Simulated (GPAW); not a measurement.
# Magnetic state of 1 ML Fe on Ag(111), fcc site, 3 substrate layers from several starts

Aim: find out whether 1 ML Fe on Ag(111), fcc site, 3 substrate layers carries moments, and which collinear order costs least.

Program: GPAW 26.7.0. Level of theory: PBE; plane waves with GPAW's PAW setups, scalar-relativistic. Results are calculated unless marked as measured.

**1. Set-up**

The cell holds 4 atoms: 3 Ag and 1 Fe. Cell: a = 2.889 Å, b = 2.889 Å, c = 20.846 Å, α = 90.0°, β = 90.0°, γ = 120.0°. pseudomorphic film on the substrate's lattice, hard-sphere layer spacings, unrelaxed, 14 A of vacuum. Vacuum lies along c.

**2. Order 1, typed as ferro +**

Parallel moments need no larger cell; this start tests for a ferromagnetic state only.

File order1.py:

```python
import json
import numpy as np
from ase import Atoms
from ase.parallel import paropen, parprint
from gpaw import GPAW

atoms = Atoms(['Ag', 'Ag', 'Ag', 'Fe'],
    cell=[[2.888885, 0.0, 0.0],
         [-1.444442, 2.501848, 0.0],
         [0.0, 0.0, 20.846408]],
    scaled_positions=[[0.0, 0.0, 0.335789],
         [0.666667, 0.333333, 0.448939],
         [0.333333, 0.666667, 0.562089],
         [0.0, 0.0, 0.664211]],
    pbc=True,
    magmoms=[0.0, 0.0, 0.0, 2.8])
atoms.calc = GPAW(mode={'name': 'pw', 'ecut': 500},
    xc='PBE',
    kpts={'size': (14, 14, 1), 'gamma': True},
    occupations={'name': 'fermi-dirac', 'width': 0.05},
    convergence={'density': 1e-05, 'energy': 1e-05},
    maxiter=250,
    symmetry={'tolerance': 1e-4},
    txt='order1.txt')
e = atoms.get_potential_energy(force_consistent=True)
res = {'free_energy': e, 'energy_sigma0': atoms.get_potential_energy(), 'fermi_energy': atoms.calc.get_fermi_level()}
res['moments'] = atoms.get_magnetic_moments().tolist()
res['total'] = atoms.get_magnetic_moment()
parprint('site moments (muB):', np.round(res['moments'], 3))
parprint(f"total moment: {res['total']:.3f} muB")
parprint(f'free energy: {e:.6f} eV')
atoms.calc.write('order1.gpw')
with paropen('results.json', 'w') as f:
    json.dump(res, f)
```

The run is started by

```
$ OMP_NUM_THREADS=1 mpirun -n 4 gpaw python order1.py > order1.log
```

Numbers of over 12 decimals in the logs are rounded to 6 here.

The program printed:

```text
site moments (muB): [-2.000e-03 -2.000e-03  2.200e-02  2.984e+00]
total moment: 3.071 muB
free energy: -15.623975 eV

--- order1.txt ---
Input parameters:
  mode=PW(ecut=500),
  convergence={'density': 1e-05, 'energy': 1e-05},
  kpts=MonkhorstPack(size=(14, 14, 1), gamma=True),
  maxiter=250,
  occupations=Occupations(name='fermi-dirac', width=0.05),
  symmetry=Symmetry(tolerance=0.0001),
  xc=XC(name='PBE')

Diagonalizing LCAO Hamiltonian
Converting LCAO to pw mode

       Fe

        Ag

           Ag

       Ag

Atoms  # Å, Bohr magnetons
|   | symbol |         x |        y |         z |    initial magnetic moments |
|---|--------|-----------|----------|-----------|-----------------------------|
| 0 |     Ag |  0.000000 | 0.000000 |  6.999994 | ( 0.0000,  0.0000,  0.0000) |
| 1 |     Ag |  1.444444 | 0.833948 |  9.358766 | ( 0.0000,  0.0000,  0.0000) |
| 2 |     Ag | -0.000001 | 1.667900 | 11.717537 | ( 0.0000,  0.0000,  0.0000) |
| 3 |     Fe |  0.000000 | 0.000000 | 13.846414 | ( 0.0000,  0.0000,  2.8000) |

Unit cell  # Å
| periodic |         x |        y |         z |   lengths |     angles |
|----------|-----------|----------|-----------|-----------|------------|
|      yes |  2.888885 | 0.000000 |  0.000000 |  2.888885 |  90.000000 |
|      yes | -1.444442 | 2.501848 |  0.000000 |  2.888885 |  90.000000 |
|      yes |  0.000000 | 0.000000 | 20.846408 | 20.846408 | 119.999989 |

Number of symmetries: 6

BZ-sampling:
  Number of BZ points: 196
  Number of IBZ points: 24

  Monkhorst-Pack size: [14, 14, 1]
  Monkhorst-Pack shift: [0.035714, 0.035714, 0.0]

K-points  # in reciprocal-cell coordinates
|     |                                coordinates |     weight |
|-----|--------------------------------------------|------------|
|   0 | (  0.00000000,   0.00000000,   0.00000000) | 0.00510204 |
|   1 | (  0.07142857,   0.00000000,   0.00000000) | 0.03061224 |
|   2 | (  0.14285714,  -0.07142857,   0.00000000) | 0.03061224 |
|   3 | (  0.14285714,   0.00000000,   0.00000000) | 0.03061224 |
|   4 | (  0.21428571,  -0.07142857,   0.00000000) | 0.06122449 |
|   5 | (  0.21428571,   0.00000000,   0.00000000) | 0.03061224 |
|   6 | (  0.28571429,  -0.14285714,   0.00000000) | 0.03061224 |
|   7 | (  0.28571429,  -0.07142857,   0.00000000) | 0.06122449 |
|   8 | (  0.28571429,   0.00000000,   0.00000000) | 0.03061224 |
|   9 | (  0.35714286,  -0.14285714,   0.00000000) | 0.06122449 |
| ... |                                            |            |
|  23 | (  0.50000000,   0.50000000,   0.00000000) | 0.01530612 |

Plane wave coefficients: 3844
Cutoff: 500.0 eV

Spin-components: 2 (collinear spins)
Bands:           42
Projectors:      24
Spin-degeneracy: 1
Datatype:        complex128

Parallelization:
  kpt:    4
  domain: 1
  band:   1

Density:
  Valence electrons: 59.0
  Components: 2
  Grid points: [ 15  15 108]
  Charge: 0.0  # |e|

Potential:
  Grid points: [ 15  15 108]

species:
  Ag:
    name:    Silver
    Z:       47.0
    valence: 17
    core:    30
    charge:  0.0  # [|e|]
    compensation charges:
      type: gauss
      rc: 0.40  # [Å]
      lmax: 2
    cutoffs:
      filter: 2.35  # [Å]
      core: 2.19  # [Å]
    projectors
    | kind |    occ | energy [eV] | rcut [Å] |
    |------|--------|-------------|----------|
    |   5s |  1.000 |      -4.401 |    1.286 |
    |   4p |  6.000 |     -58.577 |    1.328 |
    |   5p |  0.000 |      -0.738 |    1.328 |
    |   4d | 10.000 |      -7.446 |    1.180 |
    |    s |        |      22.811 |    1.286 |
    |    d |        |      19.766 |    1.180 |

    Using partial waves for Ag as LCAO basis

  Fe:
    name:    Iron
    Z:       26.0
    valence: 8
    core:    18
    charge:  0.0  # [|e|]
    compensation charges:
      type: gauss
      rc: 0.33  # [Å]
      lmax: 2
    cutoffs:
      filter: 2.06  # [Å]
      core: 2.67  # [Å]
    projectors
    | kind |    occ | energy [eV] | rcut [Å] |
    |------|--------|-------------|----------|
    |   4s |  2.000 |      -5.291 |    1.164 |
    |   4p |  0.000 |      -1.326 |    1.058 |
    |   3d |  6.000 |      -7.505 |    1.058 |
    |    s |        |      21.920 |    1.164 |
    |    p |        |      25.885 |    1.058 |
    |    d |        |      19.706 |    1.058 |

    Using partial waves for Fe as LCAO basis

Reference energy: -468412.933661  # eV

eigensolver:
  PPCG
  Converge bands: occupied
  niter=2

density mixing:
  MSR1-Mixer
  Pratt-step length: 0.05
  Maximum mixing coefficient: 0.75
  Old densities: 10
  SVD Regularization: 0.005
  Good broyden scale: 1.0
  Trust region scale: 1.0
  Backstep threshold: 4.0
  History deletion threshold: 6.0
  Fourier metric: weight=20.0, sigma=0.015

occupation numbers:
  Fermi-Dirac:
    width: 0.0500  # eV

poisson solver:
  ecut: 4000.0  # eV

xc functional:
  name: PBE with 2 nearest neighbor stencil

convergence criteria:
- Maximum integral of absolute [dens]ity change: 1e-05 electrons / valence electron
- Maximum [total energy] change in last 3 cyles: 1e-05 eV / valence electron
- Maximum integral of absolute [eigenst]ate change: 4e-08 eV^2 / valence electron
maximum number of iterations: 250

SCF iterations
|iter     |      energy | eigst |  dens |  magmom |
|---------|-------------|-------|-------|---------|
|iter:   1|       0s |  -19.728842 | -0.23 |       |  +2.8030|
|iter:   2|       2s |  -23.247359 | -1.19 | -0.88 |  +2.7172|
|iter:   3|       5s |  -16.262838 | -1.69 | -0.91 |  +2.7539|
|iter:   4|       7s |  -16.144279 | -2.36 | -1.26 |  +2.7894|
|iter:   5|       9s |  -15.696218 | -2.42 | -1.30 |  +2.7980|
|iter:   6|      12s |  -15.615715 | -2.47 | -1.48 |  +2.8311|
|iter:   7|      14s |  -15.601506 | -2.84 | -1.60 |  +2.8732|
|iter:   8|      16s |  -15.587947 | -2.95 | -1.73 |  +2.9209|
|iter:   9|      19s |  -15.598718 | -3.58 | -1.95 |  +2.9579|
|iter:  10|      21s |  -15.609642 | -3.29 | -2.11 |  +3.0180|
|iter:  11|      23s |  -15.613739 | -3.87 | -2.41 |  +3.0368|
|iter:  12|      26s |  -15.613721 | -4.03 | -2.42 |  +3.0439|
|iter:  13|      28s |  -15.613494c| -4.30 | -2.69 |  +3.0585|
|iter:  14|      31s |  -15.613549c| -5.14 | -3.05 |  +3.0642|
|iter:  15|      33s |  -15.613349c| -5.60 | -3.21 |  +3.0671|
|iter:  16|      36s |  -15.613353c| -6.37 | -3.76 |  +3.0691|
|iter:  17|      38s |  -15.613346c| -6.86 | -3.79 |  +3.0697|
|iter:  18|      40s |  -15.613341c| -7.79c| -4.13 |  +3.0705|
|iter:  19|      42s |  -15.613340c| -7.54c| -4.64 |  +3.0709|
|iter:  20|      43s |  -15.613338c| -7.71c| -4.93 |  +3.0711|
|iter:  21|      44s |  -15.613338c| -8.08c| -5.25c|  +3.0711|

Converged in 21 steps
Energy contributions relative to reference atoms: (reference = -468412.933661)

Energy contributions:
  Kinetic:           4.384134
  Coulomb:          -6.805240
  Zero:              0.528437
  External:          0.000000
  Xc:              -13.710031
  Entropy:          -0.021274
  Spinorbit:         0.000000
  ----------------------------
  Free energy:     -15.623975
  Extrapolated:    -15.613338

dipole moment: (-8.006168, -13.852201, 0.007778)  # |e|*Ang

Total magnetic moment: (0.000000, 0.000000, 3.071111)

Local magnetic moments
|        x |        y |         z |
|----------|----------|-----------|
| 0.000000 | 0.000000 | -0.002090 |  # Ag   0
| 0.000000 | 0.000000 | -0.001606 |  # Ag   1
| 0.000000 | 0.000000 |  0.021748 |  # Ag   2
| 0.000000 | 0.000000 |  2.984243 |  # Fe   3

Fermi level: 1.149
Eigenvalues  # (at kpt = [0.000, 0.000, 0.000])
| band index |      eig [eV] | occ [0-1] |      eig [eV] | occ [0-1] |
|------------|---------------|-----------|---------------|-----------|
|          0 |       -54.575 |     1.000 |       -54.530 |     1.000 |
|        ... |               |           |               |           |
|         23 |        -2.447 |     1.000 |        -2.423 |     1.000 |
|         24 |        -2.447 |     1.000 |        -2.423 |     1.000 |
|         25 |        -1.969 |     1.000 |        -1.955 |     1.000 |
|         26 |        -1.969 |     1.000 |        -1.955 |     1.000 |
|         27 |        -1.822 |     1.000 |        -0.085 |     1.000 |
|         28 |        -1.247 |     1.000 |         1.123 |     0.628 |
|         29 |        -1.247 |     1.000 |         1.457 |     0.002 |
|         30 |        -0.872 |     1.000 |         1.458 |     0.002 |
|         31 |        -0.872 |     1.000 |         1.496 |     0.001 |
|         32 |         0.143 |     1.000 |         2.107 |     0.000 |
|         33 |         1.356 |     0.016 |         2.107 |     0.000 |
|         34 |         5.198 |     0.000 |         5.258 |     0.000 |
|         35 |         5.288 |     0.000 |         5.409 |     0.000 |
|         36 |         6.891 |     0.000 |         6.959 |     0.000 |
|         37 |         7.278 |     0.000 |         7.432 |     0.000 |
|         38 |         9.609 |     0.000 |         9.657 |     0.000 |
|        ... |               |           |               |           |
|         41 |        13.584 |     0.000 |        13.661 |     0.000 |

No gap
No difference between direct/indirect transitions
```

Elapsed: 50 s, on 4 MPI ranks of Arm Neoverse V2, shared host; peak memory 1 GiB; 3.3 min of CPU time.

Spin moment in the augmentation sphere by atom:

```
atom  spin moment in the augmentation sphere (μB)
 Ag1                                         0.00
 Ag2                                         0.00
 Ag3                                         0.02
 Fe4                                         2.98
```

Read from the output:

* magnetization: 3.071 μB
* final state: ferromagnetic

After 21 cycles the largest moment stands at 2.98 μB.

(Continued in part 2 of 2.)

[Logs and program files are shortened in this print: banners, set-up blocks, solver, clock and traceback lines can be left out without a mark of their own.]

[Logs are printed without paths, hosts, clocks, repeated set-up lines and the standing remarks that a program may print on its own settings, such as how far it seeks lower states.]

[Hosts, paths, dates, database ids (printed as entryN), source tags and the programs' standing remarks are cut or masked in the printed files.]

[Where a cell is said to come from a database of computed structures, the database is the Materials Project.]
